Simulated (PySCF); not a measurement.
SMILES [GeH3][CH2]C[SeH] (C2H8GeSe), GFN2-xTB optimised geometry.

```
12

Ge     0.75    -1.64     0.04
C      0.04     0.20     0.00
C     -1.47     0.20     0.00
Se    -2.25     2.03     0.00
H      0.28    -2.42    -1.15
H      2.25    -1.64     0.03
H      0.29    -2.37     1.26
H      0.42     0.71    -0.89
H      0.42     0.75     0.87
H     -1.87    -0.26     0.90
H     -1.88    -0.32    -0.87
H     -1.64     2.42    -1.26
```

Density from PBE/def2-TZVP run with PySCF 2.14.0 at that geometry.

Minimum of the electron density along straight lines between bonded atoms, close to the bond critical point (lines longer than 1.1 times the sum of covalent radii, or with two minima, are not listed):

| bond | length / Å | ρ at the minimum / e bohr⁻³ | ∇²ρ there / e bohr⁻⁵ | position (fraction from the first atom) |
|---|---|---|---|---|
| Ge1–C2 | 1.978 | 0.122 | [?] | 0.47 |
| C2–C3 | 1.510 | 0.248 | [?] | 0.49 |
| C3–Se4 | 1.983 | 0.139 | [?] | 0.47 |
| Ge1–H5 | 1.494 | 0.142 | 0.08 | 0.60 |
| Ge1–H6 | 1.493 | 0.142 | 0.09 | 0.60 |
| Ge1–H7 | 1.494 | 0.142 | 0.09 | 0.60 |
| C2–H8 | 1.093 | 0.274 | -0.90 | 0.64 |
| C2–H9 | 1.092 | 0.275 | -0.91 | 0.64 |
| C3–H10 | 1.092 | 0.278 | -0.94 | 0.64 |
| C3–H11 | 1.091 | 0.280 | -0.95 | 0.65 |
| Se4–H12 | 1.447 | 0.182 | -0.32 | 0.63 |

Problem. Some entries are withheld; supply them.

Solution. 
- Ge1–C2, ∇²ρ there / e bohr⁻⁵: 0.07
- C2–C3, ∇²ρ there / e bohr⁻⁵: -0.59
- C3–Se4, ∇²ρ there / e bohr⁻⁵: -0.12
